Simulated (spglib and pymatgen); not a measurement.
Simulated powder pattern, Cu Kα, λ = 1.54184 Å (kinematic, ideal powder, no thermal factors, no anomalous dispersion; the 14 strongest lines at most, above 1 %, up to 2θ = 90°):

| 2θ (°) | I/Imax (%) |
|---|---|
| 15.36 | 37 |
| 21.79 | 88 |
| 26.76 | 19 |
| 31.00 | 100 |
| 34.77 | 21 |
| 38.21 | 43 |
| 44.41 | 74 |
| 49.99 | 20 |
| 55.15 | 26 |
| 60.00 | 23 |
| 64.62 | 12 |
| 73.40 | 33 |
| 81.78 | 25 |
| 85.90 | 14 |

Q: Which structure gives this pattern?
A. Cs2TlHgBr6, Fm-3m (No. 225), a = b = c = 11.5385 Å, α = β = γ = 90.00°
B. Cs2YTlBr6, Fm-3m (No. 225), a = b = c = 12.0443 Å, α = β = γ = 90.00°
C. Rb2TlHgBr6, Fm-3m (No. 225), a = b = c = 11.4721 Å, α = β = γ = 90.00°
D. Cs2TlAgBr6, Fm-3m (No. 225), a = b = c = 11.1484 Å, α = β = γ = 90.00°

A: A, Cs2TlHgBr6, Fm-3m (No. 225), a = b = c = 11.5385 Å, α = β = γ = 90.00°

Other candidates: Cs2YTlBr6, DFT-relaxed, Materials Project mp-1112106; Cs2TlAgBr6, DFT-relaxed, Materials Project mp-1113444; Rb2TlHgBr6, DFT-relaxed, Materials Project mp-1114086.

Coordinates from mp-1112900 of the Materials Project (computed, not measured). Analysis: spglib and pymatgen, 0.01 Å.
